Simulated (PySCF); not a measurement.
Cl₂GeH, SMILES [Cl][GeH][Cl] (connectivity only; charge and spin as stated), charge +1, multiplicity 1. Heavy atoms are numbered as in [Cl:1][GeH:2][Cl:3]. Hydrogens are named by the atom that carries them.

Geometry: ωB97X-D3(BJ)/def2-TZVP. The multiplicity is an assumed one; other spin states were not compared. The isomer is the one that the SMILES or the coordinates give; other isomers of the formula were not compared.

These are ωB97X/def2-TZVPD (PySCF) values and carry that method's errors.

ESP charges are fitted to the potential on shells at 1.4 to 2.0 van der Waals radii. Atomic charges (e), one atom of each kind:

```tsv
atom	meta-Löwdin	ESP fit	IAO
Cl1	-0.04	0.15	-0.07
Ge2 (GeH)	1.03	0.51	1.10
H on Ge2	0.06	0.18	0.03
```
